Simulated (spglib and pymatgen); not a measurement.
```yaml
crystal:
  lattice:
    - [6.11928, -1.63110, 0.00000]
    - [6.11928, 1.63110, 0.00000]
    - [-2.60519, 0.00000, 5.19534]
  atoms:
    - { symbol: V, position: [0.74308, 0.74308, 0.68900] }
    - { symbol: V, position: [0.25692, 0.25692, 0.31100] }
    - { symbol: Co, position: [0.00000, 0.00000, 0.00000] }
    - { symbol: S, position: [0.63722, 0.63722, 0.97977] }
    - { symbol: S, position: [0.36278, 0.36278, 0.02023] }
    - { symbol: S, position: [0.89197, 0.89197, 0.55163] }
    - { symbol: S, position: [0.10803, 0.10803, 0.44837] }
```

Give the reciprocal lattice vectors (with 2π) and the volume of the Brillouin zone.

rows in 1/Å:
```
 0.5134  -1.9261   0.2574
 0.5134   1.9261   0.2574
 0.0000   0.0000   1.2094
```

Zone volume 2.392 Å⁻³.

Reduce the Γ-centred 14×14×10 Monkhorst–Pack mesh by symmetry and time reversal: how many points are left?

534 of 1960.

Structure: Materials Project mp-1077935, relaxed with DFT. Analysis: spglib and pymatgen, 0.01 Å.
